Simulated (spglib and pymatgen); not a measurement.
The cell below is in an arbitrary setting: basis, origin, orientation and order of atoms are not standard.

```
CELL_PARAMETERS angstrom
     10.58946    -6.11383     5.33160
      3.52982    -6.11383     5.33160
      3.52982    -6.11383     0.00000
ATOMIC_POSITIONS crystal
  Al 0.55178 0.75072 0.25424
  Al 0.88511 0.91739 0.08757
  Pm 0.03989 0.26261 0.27802
  Pm 0.39700 0.40550 0.06379
  Pm 0.86133 0.94117 0.59946
  Pm 0.57556 0.72694 0.74235
  Pm 0.03989 0.26261 0.74235
  Pm 0.39700 0.40550 0.59946
```

Problem. Reduce this cell to its standard setting and name the space group.

Solution. Hexagonal, point group 6/mmm, Pearson symbol hP8; the primitive cell holds 8 atoms. Sites, in one of the equivalent choices of origin:

Space group P6₃/mmc (No. 194); a = b = 7.0596 Å, c = 5.3316 Å, α = β = 90.00°, γ = 120.00°

```tsv
atom	site	symmetry	x	y	z
Pm	6h	mm2	0.1786	0.3571	0.2500
Al	2d	-6m2	0.6667	0.3333	0.2500
```

The structure is the DFT-relaxed one (GGA, GGA+U or r2SCAN) of Materials Project entry mp-1186496. By spglib and pymatgen, symprec 0.01 Å.
